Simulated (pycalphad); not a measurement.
CALPHAD calculation (pycalphad, COST 507 light-alloy database (1999)), 1 atm. The data set is of 1999 and partly superseded. Diffusion is slow at the low end, where real alloys seldom reach equilibrium.

Molar enthalpy of Nb-10.53Ti (wt.%) in equilibrium (SER reference):

```
T (K)  H (kJ/mol)        phases
-----  ----------  ------------
3000       119.32        liquid
2850       112.92        liquid
2700       106.54        liquid
2625       103.41        liquid
2550        90.07  liquid + bcc
2475        70.85           bcc
2400        67.92           bcc
2250        62.22           bcc
2100        56.74           bcc
1950        51.47           bcc
1800        46.41           bcc
1650        41.54           bcc
1500        36.85           bcc
1350        32.30           bcc
1200        27.90           bcc
1050        23.60           bcc
900         19.40           bcc
750         14.21     bcc + hcp
600          8.39     bcc + hcp
```

Cooling from 2625 K to 2475 K, across the freezing range, releases 32.6 kJ/mol, or 385 J/g. The slope is 42 J/(mol K) in the liquid and 39 J/(mol K) just below the solidus, where it includes any heat of precipitation. Liquidus 2578 K, solidus 2488 K. Changes were sought between steps of 75 K, so a narrower field can be missed.
